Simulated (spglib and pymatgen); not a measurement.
## Ba(YbSe$_{2}$)$_{2}$: one structure

```cif
data_Ba4Se16Yb8
_chemical_formula_sum 'Ba4 Yb8 Se16'
_space_group_name_H-M_alt 'Pnma'
_space_group_IT_number 62
_space_group_name_Hall '-P 2ac 2n'
_cell_length_a 10.71305
_cell_length_b 4.61648
_cell_length_c 16.88086
_cell_angle_alpha 90.000
_cell_angle_beta 90.000
_cell_angle_gamma 90.000
loop_
_space_group_symop_operation_xyz
  'x, y, z'
  '-x, -y, -z'
  '-x+1/2, -y, z+1/2'
  'x+1/2, y, -z+1/2'
  'x+1/2, -y+1/2, -z+1/2'
  '-x+1/2, y+1/2, z+1/2'
  '-x, y+1/2, -z'
  'x, -y+1/2, z'
loop_
_atom_site_label
_atom_site_type_symbol
_atom_site_symmetry_multiplicity
_atom_site_Wyckoff_symbol
_atom_site_fract_x
_atom_site_fract_y
_atom_site_fract_z
_atom_site_occupancy
Ba1 Ba 4 c 0.27196 0.25000 0.17999 1
Yb1 Yb 4 c 0.38334 0.25000 0.42988 1
Yb2 Yb 4 c 0.09029 0.75000 0.41809 1
Se1 Se 4 c 0.15766 0.25000 0.83630 1
Se2 Se 4 c 0.17276 0.25000 0.53655 1
Se3 Se 4 c 0.06930 0.25000 0.32014 1
Se4 Se 4 c 0.06175 0.75000 0.10389 1
```

### Question
With the formal charges Ba +2, Yb +3, Se -2, give the electrostatic site potentials and the Ewald energy per formula unit.

### Answer
Ewald energy -143.64 eV per Ba(YbSe2)2 (-13859 kJ/mol). Potentials: Ba (4c) -17.23 V, Yb (4c at 0.383, 0.250, 0.430) -23.05 V, Yb (4c at 0.090, 0.750, 0.418) -19.83 V, Se (4c at 0.158, 0.250, 0.836) 13.86 V, Se (4c at 0.173, 0.250, 0.537) 19.89 V, Se (4c at 0.069, 0.250, 0.320) 15.63 V, Se (4c at 0.062, 0.750, 0.104) 12.72 V (zero of potential: the cell average). This is the point-charge term alone, without repulsion, polarisation or covalency.

Coordinates from mp-1193192 of the Materials Project (computed, not measured). Worked out with spglib and pymatgen to 0.01 Å.
